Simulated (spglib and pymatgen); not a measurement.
```
CELL_PARAMETERS angstrom
     -1.85667     1.85667     4.95991
      1.85667    -1.85667     4.95991
      1.85667     1.85667    -4.95991
ATOMIC_POSITIONS crystal
  Pr 0.00000 0.00000 0.00000
  Ni 0.75000 0.25000 0.50000
  Ni 0.25000 0.75000 0.50000
  B  0.65080 0.65080 0.00000
  B  0.34920 0.34920 0.00000
  C  0.50000 0.50000 0.00000
```

### Question
Compute the reciprocal basis b1, b2, b3 (a_i·b_j = 2π δ_ij).

### Answer
rows in 1/Å:
```
0.0000  1.6921  0.6334
1.6921  0.0000  0.6334
1.6921  1.6921  0.0000
```

Zone volume 3.627 Å⁻³.

### Question
Reduce the Γ-centred 8×8×8 Monkhorst–Pack mesh by symmetry and time reversal: how many points are left?

### Answer
59 of 512.

Coordinates from mp-6140 of the Materials Project (computed, not measured). Analysis: spglib and pymatgen, 0.01 Å.
